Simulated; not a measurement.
# How many bands does the GW gap of GaN (honeycomb monolayer) need?

Aim: see how the G0W0 gap of GaN (honeycomb monolayer) on PBE moves with empty bands and screening cutoff, and what each rung costs.

Main program and level: unnamed code; G0W0 on PBE, plane waves, PAW; PAW set soft_1.

**1. The structure**

The cell holds 2 atoms: 1 Ga and 1 N. Its edges and angles: a = 3.207 Å, b = 3.207 Å, c = 23.200 Å, α = 90.0°, β = 90.0°, γ = 120.0°. Vacuum lies along c.

The structure was relaxed with PBE-D3(BJ). The runs that relaxed it are not among those shown. The Coulomb interaction is cut off across the vacuum.

**2. 123 empty bands, screening to 41 eV**

Now the one-shot GW correction: screening in the RPA, then the self-energy of the levels asked for. This step takes PAW set soft_1 files.

input.yaml

```yaml
crystal:
  lattice:
    - [3.2065922944, 0.0, 0.0]
    - [-1.6032961472, 2.7769903865, 0.0]
    - [0.0, 0.0, 23.2]
  atoms:
    - { symbol: Ga, position: [0.3333333333, 0.6666666667, 0.5] }
    - { symbol: "N", position: [0.6666666667, 0.3333333333, 0.5] }
  periodic: [true, true, false]
kpoints:
  mp_grid: { grid: [6, 6, 1] }
hamiltonian:
  xc: pbe
  pseudopotentials: { kind: paw, paw: { folder: soft_1 } }
scf:
  occupations: { method: fixed }
gw:
  n_empty_bands: 123
  ecut_chi: 41
  qp_bands: [v2, c2]
  qp_kpoints: band_edges
  screening: { model: contour_deformation }
```

Run with:

```sh
$ dft run input.yaml --threads 4 --pin off --max-ram 17510MiB --backend cpu --events-out ev --progress --plain --runs-dir out
```

Numbers of over 12 decimals in the logs are rounded to 6 here.

Log:

```text
Engine: dft, aarch64-unknown-linux-gnu
Pseudopotentials: kind: paw
Pseudopotential: Ga, paw, valence charge 13, recommended cutoff 420 eV (normal), soft_1/Ga.paw
Pseudopotential: N, paw, valence charge 5, recommended cutoff 420 eV (normal), soft_1/N.paw
Functional definition: PBE
  parameter kappa = 0.804
  parameter beta = 0.066725
  exchange = pbe_x(kappa = kappa, mu = beta*pi^2/3)
  correlation = pbe_c(beta = beta)
Crystal: 2 atoms, lattice volume = 206.588 Å³
Basis set: ecut = 420 eV, 4085 PW (Γ)
Bands: 13, of which v1, the nominal top of the filled ones, is band 9 counted from 1 (8 counted from 0)
Symmetry: 12 space group operations
Space group: P-6m2 (ITA 187), of the structure as read, at distance tolerance 5.9e-5 Å
k-points: 7 of 36 (time reversal used)
Non-local potential: Ga, projectors of the file, l = 0: 2, l = 1: 2, l = 2: 3, l = 3: 1
Non-local potential: N, projectors of the file, l = 0: 2, l = 1: 2, l = 2: 1
PAW form: soft (Blöchl's): semilocal exchange-correlation on the pseudo side does not see the compensation charge
PAW one-centre angular grid: Ga, 590 points (default); XC on 64 Gauss nodes
PAW one-centre angular grid: N, 110 points (default); XC on 64 Gauss nodes
Initial density: superposition of atomic densities (neutral atoms: chi_scale 0, normalization atom)
Initial wavefunctions: pseudopotential atomic-orbital guess
Functional: x = pbe(κ = 0.804, μ = 0.219515), c = pbe(β = 0.066725)
SCF iter   1: F=—  HF=-4170.036656 eV  |F-HF|=—  |Δ(HF+E_count)|=         —  Δρ=6.18e-2  dr2=1.02e1  ethr=3.10e-3  ⟨swp⟩=6.1  Hψ=542  notcnv=0  defer=14
preconditioner: auto → none  [insulator: Δε(μ)=4.347 eV  Ē_g=16.966 eV  n_scr=12 (ndim 8)  ℏωp=11.0 eV  f_vac=0.785  ε∞_Penn≈1.4]
SCF iter   2: F=—  HF=-4168.226709 eV  |F-HF|=—  |Δ(HF+E_count)|=    1.81e0  Δρ=4.72e-2  dr2=3.99e0  ethr=3.10e-3  ⟨swp⟩=4.0  Hψ=294  notcnv=0  defer=13
SCF iter   3: F=—  HF=-4167.222530 eV  |F-HF|=—  |Δ(HF+E_count)|=    1.00e0  Δρ=9.66e-3  dr2=1.15e-1  ethr=3.10e-3  ⟨swp⟩=3.1  Hψ=251  notcnv=0  defer=14
SCF iter   4: F=—  HF=-4167.224258 eV  |F-HF|=—  |Δ(HF+E_count)|=   1.73e-3  Δρ=4.01e-3  dr2=3.05e-2  ethr=6.41e-4  ⟨swp⟩=3.0  Hψ=199  notcnv=0  defer=14
SCF iter   5: F=—  HF=-4167.209228 eV  |F-HF|=—  |Δ(HF+E_count)|=   1.50e-2  Δρ=1.29e-3  dr2=4.95e-3  ethr=1.70e-4  ⟨swp⟩=2.7  Hψ=197  notcnv=0  defer=14
SCF iter   6: F=—  HF=-4167.207856 eV  |F-HF|=—  |Δ(HF+E_count)|=   1.37e-3  Δρ=6.58e-4  dr2=1.07e-3  ethr=2.75e-5  ⟨swp⟩=2.0  Hψ=137  notcnv=0  defer=14
SCF iter   7: F=—  HF=-4167.207602 eV  |F-HF|=—  |Δ(HF+E_count)|=   2.54e-4  Δρ=1.91e-4  dr2=8.16e-5  ethr=5.95e-6  ⟨swp⟩=2.9  Hψ=154  notcnv=0  defer=14
SCF iter   8: F=—  HF=-4167.207584 eV  |F-HF|=—  |Δ(HF+E_count)|=   1.79e-5  Δρ=2.83e-5  dr2=1.50e-6  ethr=4.53e-7  ⟨swp⟩=2.6  Hψ=156  notcnv=0  defer=14
SCF iter   9: F=-4167.207584 eV  HF=-4167.207584 eV  |F-HF|=5.38e-8  |Δ(HF+E_count)|=   5.69e-7  Δρ=6.85e-6  dr2=5.56e-8  ethr=5.56e-10  ⟨swp⟩=8.9  Hψ=649  notcnv=0
SCF 1 converged in 9 iterations: F = -4167.207584 eV  dr2 = 5.56e-8
  greatest PAW one-centre occupation: 0.996 electrons in one spin orbital (limit 2), on the Ga atom at site 0 (counted from 0), in its partial waves of l = 2
NSCF: frozen V_eff on 7 k-points
G₀W₀ screening: q 1/7
[... further progress lines ...]
SCF converged after 9 iterations
Free energy (F): -4167.207584 eV
Harris-Foulkes:  -4167.207584 eV  (|F-HF|=5.38e-8)
Internal energy: -4167.207584 eV  (E = F + TS)
E sigma→0 (E₀):  -4167.207584 eV
Fermi energy:    -5.286997 eV
--- Per-component energies (eV) ---
  E_band       = -269.152837
  E_kinetic    = 238.457081
  E_local      = -18844.525936  (includes V_loc(G=0)·N_el)
  E_nonlocal   = -55.962792
  E_hartree    = 9477.167386
  E_xc         = -121.263720
  E_vxc        = -129.303253  (∫ρ·V_xc dr)
  E_paw        = -2122.358843  (= ΣΔE_a)
  E_vpaw       = -432.146811  (= ΣTr[D̂ρ^β])
  E_aug_tail   = 0.000674  (compensation charges beyond the density's cutoff)
  E_ewald      = 7261.278566
  E_smearing   = -0.000000  (= −TS)
  E_closure    = -0.000000  (closes the sum)
  Σ components = -4167.207584   (vs F -4167.207584, Δ=0.00e0)
--- Band table (eV; the first three rows and the last of 7) ---
  k-point 0: bands = [... 5 lower, -17.7424, -7.8717, -5.5715, -5.5715, -3.1022, -0.5199 (-0.5237°), -0.1317, 0.6290]
  k-point 1: bands = [... 5 lower, -17.5876, -7.4428, -7.4366, -6.0817, -1.8605, -0.1746 (-0.1760°), 0.5208, 1.0562]
  k-point 2: bands = [... 5 lower, -17.0615, -10.0520, -6.9669, -6.3721, -0.4695, 0.0060, 1.8255, 2.2727]
  k-point 6: bands = [... 5 lower, -16.2023, -10.8403, -9.5423, -5.2870, -0.2060, 2.1341, 3.5958, 4.0781]
  ° read free of the cell's end (the report's vacuum.weakly_bound_levels)
--- G₀W₀: contour deformation, 6 samples at zero and on the imaginary axis and 3 off it, 36 q-points, 123 empty bands' worth ---
  eigenvalues of the whole cell's RPA ε∞ on this k-mesh (on a slab, of 1 + 4πα/V) = 1.1018, 1.8381, 1.8381; static W/v taken at q = 0 is 0.706205
  gw.qp_kpoints: band_edges: 7 of 7 stored k-points solved, in 1 pass; an edge of the gap read off the rows below is read off those points alone
  `?` marks the rows in doubt; gw_qp.tsv's column doubts and the gw_qp event give each row's grounds
    ik  band        ε_KS         Σx   Σc(E_QP)       V_xc       Z   E_QP_lin       E_QP  E_QP is
     0     8     -5.5715   -24.4921     3.1477   -20.6687  0.7563    -6.2600    -6.2471  root
     0     9     -5.5715   -24.4921     3.1477   -20.6687  0.7563    -6.2600    -6.2471  root
     0    10     -3.1022    -8.5962    -2.7693   -12.4581  0.8064    -1.9748    -2.0096  root
     0    11     -0.5199    -2.1764    -1.3342    -4.0969  0.8655     0.0702     0.0664  root
     1     8     -7.4366   -23.2496     3.2893   -19.1079  0.7402    -8.3158    -8.2890  root
     1     9     -6.0817   -23.7879     3.2469   -19.8435  0.7518    -6.7935    -6.7792  root
     1    10     -1.8605    -7.9888    -2.5924   -11.6828  0.8025    -0.7216    -0.7589  root
     1    11     -0.1746    -3.1232    -1.6566    -5.5506  0.8463     0.6068     0.5961  root
     2     8     -6.9669   -22.6319     3.4485   -18.4752  0.7423    -7.6910    -7.6751  root
     2     9     -6.3721   -19.1473     3.2930   -14.9297  0.7328    -7.3282    -7.2967  root
     2    10     -0.4695    -7.7432    -3.1242   -12.1067  0.7923     0.8252     0.7698  root
     2    11      0.0060    -5.8367    -2.7785    -9.7643  0.7919     1.1997     1.1551  root
     3     8     -7.3635   -22.0913     3.5393   -17.8521  0.7380    -8.0794    -8.0634  root
     3     9     -5.6277   -20.4819     3.2782   -16.4098  0.7376    -6.4424    -6.4217  root
     3    10     -0.5095    -5.2782    -3.0525    -9.3603  0.7974     0.5538     0.5201  root
     3    11     -0.0201    -9.1554    -3.5031   -14.0518  0.7862     1.4486     1.3732  root
     4     8     -7.2091   -22.3245     3.4212   -18.1450  0.7399    -7.9866    -7.9673  root
     4     9     -6.6834   -18.7454     3.3401   -14.4402  0.7294    -7.6849    -7.6485  root
     4    10     -0.5207    -6.7731    -2.7867   -10.6784  0.7975     0.6407     0.5978  root
     4    11      0.1199    -5.3252    -2.5053    -8.9370  0.8000     1.2655     1.2266  root
     5     8     -8.2947   -21.2708     3.6592   -16.8234  0.7252    -9.1071    -9.0829  root
     5     9     -5.6765   -20.2898     3.2490   -16.2313  0.7378    -6.5077    -6.4860  root
     5    10     -0.2266    -5.6156    -3.0925    -9.8198  0.7910     0.9272     0.8851  root
     5    11      0.9469    -8.4489    -3.5299   -13.3892  0.7687     2.4519     2.3575  root
     6     8     -9.5423   -20.1224     4.0037   -15.2757  0.6989   -10.4203   -10.3854  root
     6     9     -5.2870   -21.1012     3.2615   -17.1124  0.7392    -6.0307    -6.0143  root
     6    10     -0.2060    -5.2416    -3.3119    -9.6645  0.7894     0.9468     0.9050  root
     6    11      2.1341    -9.4711    -4.1807   -15.2785  0.7435     3.9529     3.7607  root ?
```

Elapsed: 14 s, on 4 threads of Arm Neoverse V1, shared host; peak memory 0.85 GiB; 52 s of CPU time.

Numbers from this step:

```
bands summed                                 : 132
plane waves in the screening matrix          : 127
q-points in the mesh                         : 36
G0W0 gap on the mesh                         : 4.005 eV
k of the valence top                         : 0.3333, 0.3333, 0
k of the conduction bottom                   : 0, 0, 0
starting gap on the mesh                     : 2.185 eV
Z at the valence top                         : 0.7392
Z at the conduction bottom                   : 0.8064
least direct G0W0 gap on the computed points : 4.238 eV
```

The gap on the mesh goes from 2.18 eV to 4.00 eV, a correction of +1.82 eV. Between the two edge states, bare exchange in place of the xc potential would open the gap by 7.85 eV, and correlation takes back 6.03 eV.

**3. 304 empty bands, screening to 75 eV**

Another rung: the empty bands reach about as high as the screening cutoff, so the two stay in balance.

Changes to input.yaml since step 2:

```diff
@@ -16,5 +16,6 @@
   occupations: { method: fixed }
+  convergence: { dr2_threshold: 1.0e-10 }
 gw:
-  n_empty_bands: 123
-  ecut_chi: 41
+  n_empty_bands: 304
+  ecut_chi: 75.0
   qp_bands: [v2, c2]
```

Log:

```text
[...]
Crystal: 2 atoms, lattice volume = 206.588 Å³
Basis set: ecut = 420 eV, 4085 PW (Γ)
Bands: 13, of which v1, the nominal top of the filled ones, is band 9 counted from 1 (8 counted from 0)
Symmetry: 12 space group operations
[...]
k-points: 7 of 36 (time reversal used)
[...]
SCF iter   1: F=—  HF=-4170.036656 eV  |F-HF|=—  |Δ(HF+E_count)|=         —  Δρ=6.18e-2  dr2=1.02e1  ethr=3.10e-3  ⟨swp⟩=6.1  Hψ=542  notcnv=0  defer=14
[...]
SCF iter  11: F=-4167.207584 eV  HF=-4167.207584 eV  |F-HF|=5.82e-11  |Δ(HF+E_count)|=  7.46e-10  Δρ=2.11e-7  dr2=7.91e-11  ethr=1.00e-12  ⟨swp⟩=9.0  Hψ=626  notcnv=0
SCF 1 converged in 11 iterations: F = -4167.207584 eV  dr2 = 7.91e-11
[...]
NSCF: frozen V_eff on 7 k-points
G₀W₀ screening: q 1/7
[... further progress lines ...]
SCF converged after 11 iterations
Free energy (F): -4167.207584 eV
[...]
Internal energy: -4167.207584 eV  (E = F + TS)
E sigma→0 (E₀):  -4167.207584 eV
Fermi energy:    -5.287048 eV
[...]
--- Band table (eV; the first three rows and the last of 7) ---
  k-point 0: bands = [... 5 lower, -17.7423, -7.8718, -5.5716, -5.5716, -3.1024, -0.5201 (-0.5238°), -0.1319, 0.6289]
  k-point 1: bands = [... 5 lower, -17.5875, -7.4429, -7.4367, -6.0818, -1.8606, -0.1747 (-0.1761°), 0.5206, 1.0561]
  k-point 2: bands = [... 5 lower, -17.0615, -10.0521, -6.9670, -6.3722, -0.4696, 0.0059, 1.8253, 2.2726]
  k-point 6: bands = [... 5 lower, -16.2023, -10.8404, -9.5425, -5.2870, -0.2061, 2.1340, 3.5956, 4.0779]
  ° read free of the cell's end (the report's vacuum.weakly_bound_levels)
[...]
0     8     -5.5716   -24.4921     2.9149   -20.6688  0.7514    -6.5040    -6.4800  root
     0     9     -5.5716   -24.4921     2.9149   -20.6688  0.7514    -6.5040    -6.4800  root
     0    10     -3.1024    -8.5962    -2.8201   -12.4582  0.8026    -2.0310    -2.0605  root
     0    11     -0.5201    -2.1763    -1.3899    -4.0969  0.8658     0.0135     0.0107  root
     1     8     -7.4367   -23.2496     3.1092   -19.1080  0.7366    -8.5078    -8.4691  root
     1     9     -6.0818   -23.7879     3.0059   -19.8435  0.7476    -7.0471    -7.0201  root
     1    10     -1.8606    -7.9888    -2.6817   -11.6827  0.8000    -0.8191    -0.8483  root
     1    11     -0.1747    -3.1231    -1.7396    -5.5505  0.8459     0.5203     0.5130  root
[...]
5    11      0.9468    -8.4489    -3.6956   -13.3892  0.7667     2.2503     2.1916  root
     6     8     -9.5425   -20.1224     3.7811   -15.2756  0.6996   -10.6652   -10.6081  root
     6     9     -5.2870   -21.1011     3.0788   -17.1124  0.7326    -6.2234    -6.1969  root
     6    10     -0.2061    -5.2417    -3.5084    -9.6645  0.7889     0.7340     0.7084  root
     6    11      2.1340    -9.4711    -4.4043   -15.2785  0.7386     3.6675     3.5371  root ?
```

It took 68 s on 4 threads; peak memory 2 GiB; 4.4 min of CPU time.

Numbers from this step:

```
bands summed                                 : 313
plane waves in the screening matrix          : 297
q-points in the mesh                         : 36
G0W0 gap on the mesh                         : 4.136 eV
k of the valence top                         : 0.3333, 0.3333, 0
k of the conduction bottom                   : 0, 0, 0
starting gap on the mesh                     : 2.185 eV
Z at the valence top                         : 0.7326
Z at the conduction bottom                   : 0.8026
least direct G0W0 gap on the computed points : 4.419 eV
```

Against the run with 6×6×1 mesh, 123 empty bands, screening to 41 eV, PAW set soft_1 files, the gap moves by +0.13 eV.

**4. Convergence and cost**

Times are wall times on 4 threads of Arm Neoverse V1, shared host, good to a factor of about two.

```tsv
mesh	files	frequency	bands summed	cutoff (eV)	start (eV)	G0W0 (eV)	time	host memory (GiB)
6×6×1	PAW set soft_1	contour deformation	132	41	2.185	4.005	14 s	0.85
6×6×1	PAW set soft_1	contour deformation	313	75	2.185	4.136	68 s	2.0
```

How the two edges are built up, in eV (the quasiparticle level is the starting level plus Σx plus Σc less Vxc):

```tsv
run	edge	start	Σx	Σc	Vxc	Z	QP
132 bands	valence top	-5.29	-21.10	3.26	-17.11	0.74	-6.01
132 bands	conduction bottom	-3.10	-8.60	-2.77	-12.46	0.81	-2.01
313 bands	valence top	-5.29	-21.10	3.08	-17.11	0.73	-6.20
313 bands	conduction bottom	-3.10	-8.60	-2.82	-12.46	0.80	-2.06
```

**5. What came out**

| Item | Value |
| --- | --- |
| 132 bands, 41 eV | 4.005 eV |
| 313 bands, 75 eV | 4.136 eV |
| estimated limit in bands and cutoff | 4.23 eV |
| mesh and start | 6×6×1, PBE |

A line in one over the bands through the two rungs gives 4.23 eV, +0.10 eV from the top rung; with two points alone it is an unchecked estimate. The rungs stand 0.23 eV (132 bands) and 0.10 eV (313 bands) from it. From 132 to 313 bands the gap moves by +0.13 eV while the time grows 4.8-fold. Σc changes by −0.18 eV at the valence top and −0.05 eV at the conduction bottom, so the valence edge carries most of the change. The mesh in the plane is coarse for a sheet; gap and any exciton binding can still move on denser ones. The many-body steps are scalar-relativistic: spin-orbit coupling is not in them.

[Paths, hosts, dates, memory and timing lines, banners, echoed tables and standing remarks are left out of the program output.]

[Logs are printed without paths, hosts, clocks, repeated set-up lines and the standing remarks that a program may print on its own settings, such as how far it seeks lower states.]

[Runs of the session that timed out or met a known fault of the program may be left out.]

[Cells called generated may have been cut or substituted from an entry of the Crystallography Open Database or the Materials Project.]

[Hosts, paths, dates, database ids (printed as entryN), source tags and the programs' standing remarks are cut or masked in the printed files.]
